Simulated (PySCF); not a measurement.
Gas-phase reaction: InH2Cl + InCl3 ⇌ 2 InCl2 + H2

Energies from PySCF, thermal terms from the rigid-rotor harmonic-oscillator model, ideal gas at 1 bar. † marks an energy on the PBE0/def2-TZVP geometry and frequencies; other levels use their own. CCSD(T) freezes the core. Open shells (unrestricted): InCl2 (multiplicity 2); the rest are closed-shell singlets. In: scalar-relativistic def2 core potential, no spin-orbit coupling. InH2Cl, InCl2: computed as isolated molecules; such fragments, hydroxides, amides, oligomers or adducts are transient or little studied in the gas. CCSD(T) isn't extrapolated to the basis-set limit.

LDA/def2-TZVP† gives ΔH°(298 K) = 129 kJ.

What do CCSD(T)/def2-SVP†, PBE0/def2-TZVP, PBE/def2-TZVP† give?

CCSD(T)/def2-SVP†: 120 kJ; PBE0/def2-TZVP: 100 kJ; PBE/def2-TZVP†: 80 kJ. For scale, ΔH°(298 K) is 129 kJ at this level, 122 kJ at ωB97M-V/def2-TZVP†, and runs from 32 to 133 kJ over the 18 levels computed.
